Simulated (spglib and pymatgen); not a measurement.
```cif
data_Ca6O18Sn6
_chemical_formula_sum 'Ca6 Sn6 O18'
_space_group_name_H-M_alt 'R-3 :H'
_space_group_IT_number 148
_space_group_name_Hall '-R 3'
_cell_length_a 5.51729
_cell_length_b 5.51729
_cell_length_c 15.30986
_cell_angle_alpha 90.000
_cell_angle_beta 90.000
_cell_angle_gamma 120.000
loop_
_atom_site_label
_atom_site_type_symbol
_atom_site_symmetry_multiplicity
_atom_site_Wyckoff_symbol
_atom_site_fract_x
_atom_site_fract_y
_atom_site_fract_z
_atom_site_occupancy
Ca1 Ca 6 c 0.00000 0.00000 0.36228 1
Sn1 Sn 6 c 0.00000 0.00000 0.15424 1
O1 O 18 f 0.31365 0.03572 0.24268 1
```

**Question.** Which lines does a powder of this crystal give with Ag Kα radiation (λ = 0.560885 Å)?

**Answer.** Simulated powder pattern, Ag Kα, λ = 0.560885 Å (kinematic, ideal powder, no thermal factors, no anomalous dispersion; the 30 strongest lines at most, above 1 %, up to 2θ = 30°):

```tsv
2θ (°)	I/Imax (%)	hkl
6.30	55	(0003)
7.05	35	(1 0 -1 1)
7.93	45	(0 1 -1 2)
10.77	97	(1 0 -1 4)
11.67	100	(1 1 -2 0)
12.62	8.6	(0006)
13.27	55	(2 -1 -1 3)+(1 1 -2 3)
15.91	43	(0 2 -2 4)
16.21	7.4	(1 0 -1 7)
17.22	78	(2 -1 -1 6)+(1 1 -2 6)
17.99	6.6	(3 -1 -2 1)+(2 1 -3 1)
18.36	6.7	(3 -2 -1 2)+(1 2 -3 2)
19.77	42	(3 -1 -2 4)+(2 1 -3 4)
20.02	7.5	(0 2 -2 7)
20.28	41	(3 0 -3 0)
21.26	15	(3 0 -3 3)+(0 3 -3 3)
22.18	19	(1 0 -1 10)
22.34	19	(1 1 -2 9)+(2 -1 -1 9)
23.24	6.7	(2 1 -3 7)+(3 -1 -2 7)
23.46	16	(2 2 -4 0)
23.96	13	(3 0 -3 6)+(0 3 -3 6)
24.32	9.3	(2 2 -4 3)+(4 -2 -2 3)
24.80	4.7	(3 1 -4 2)+(4 -1 -3 2)
25.13	11	(0 2 -2 10)
25.88	15	(1 3 -4 4)+(4 -3 -1 4)
26.73	17	(2 2 -4 6)+(4 -2 -2 6)
27.79	16	(2 1 -3 10)+(3 -1 -2 10)
27.92	5.8	(0 3 -3 9)+(3 0 -3 9)
28.39	5.2	(1 0 -1 13)
28.47	4.7	(4 0 -4 4)
```

Structure: Materials Project mp-4190, relaxed with DFT. By spglib and pymatgen, symprec 0.01 Å.
